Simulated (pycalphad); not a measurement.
**Effect of Al content in Mg-Al-Li**

CALPHAD calculation (pycalphad, COST 507 light-alloy database (1999)), 1 atm. The database dates from 1999; later assessments differ in places, in temperatures and in the compounds included. Phase fractions are per mole of atoms.

Problem. One of these alloys has its liquidus at 503 °C, its solidus at 419 °C, and holds hcp 0.61, ALMG_GAMMA 0.39 at 407 °C. Which?
A) Mg-18.85Al-0.2822Li (wt.%)
B) Mg-24.97Al-0.2805Li (wt.%)
C) Mg-6.366Al-0.2858Li (wt.%)

Solution. B, Mg-24.97Al-0.2805Li (wt.%). The others: Mg-6.366Al-0.2858Li (wt.%), liquidus 615, solidus 528; Mg-18.85Al-0.2822Li (wt.%), liquidus 545, solidus 423

Database names, with the compositions (at.%) that they take in these runs: ALMG_GAMMA: Mg 59 Al 40.
